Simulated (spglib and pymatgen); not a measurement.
```yaml
crystal:
  lattice:
    - [6.26875, 0.00000, 0.00000]
    - [0.00000, 6.76295, 0.00000]
    - [-4.64421, 0.00000, 6.37735]
  atoms:
    - { symbol: Tb, position: [0.18758, 0.65302, 0.78242] }
    - { symbol: Tb, position: [0.81242, 0.34698, 0.21758] }
    - { symbol: Tb, position: [0.81242, 0.15302, 0.71758] }
    - { symbol: Tb, position: [0.18758, 0.84698, 0.28242] }
    - { symbol: P, position: [0.68886, 0.66055, 0.80156] }
    - { symbol: P, position: [0.31114, 0.33945, 0.19844] }
    - { symbol: P, position: [0.31114, 0.16055, 0.69844] }
    - { symbol: P, position: [0.68886, 0.83945, 0.30156] }
    - { symbol: O, position: [0.81816, 0.50141, 0.75151] }
    - { symbol: O, position: [0.18184, 0.49859, 0.24849] }
    - { symbol: O, position: [0.18184, 0.00141, 0.74849] }
    - { symbol: O, position: [0.81816, 0.99859, 0.25151] }
    - { symbol: O, position: [0.87967, 0.83775, 0.88448] }
    - { symbol: O, position: [0.12033, 0.16225, 0.11552] }
    - { symbol: O, position: [0.12033, 0.33775, 0.61552] }
    - { symbol: O, position: [0.87967, 0.66225, 0.38448] }
    - { symbol: O, position: [0.65562, 0.59946, 0.97182] }
    - { symbol: O, position: [0.34438, 0.40054, 0.02818] }
    - { symbol: O, position: [0.34438, 0.09946, 0.52818] }
    - { symbol: O, position: [0.65562, 0.90054, 0.47182] }
    - { symbol: O, position: [0.40574, 0.70873, 0.61822] }
    - { symbol: O, position: [0.59426, 0.29127, 0.38178] }
    - { symbol: O, position: [0.59426, 0.20873, 0.88178] }
    - { symbol: O, position: [0.40574, 0.79127, 0.11822] }
```

Question: Give the reciprocal lattice vectors (with 2π) and the volume of the Brillouin zone.

Answer: rows in 1/Å:
```
1.0023  0.0000  0.7299
0.0000  0.9291  0.0000
0.0000  0.0000  0.9852
```

Zone volume 0.9174 Å⁻³.

Question: How many irreducible k-points remain of a Γ-centred 10×8×8 mesh, with time reversal?

Answer: 210 of 640.

The structure is the DFT-relaxed one (GGA, GGA+U or r2SCAN) of Materials Project entry mp-1190577. Analysis: spglib and pymatgen, 0.01 Å.
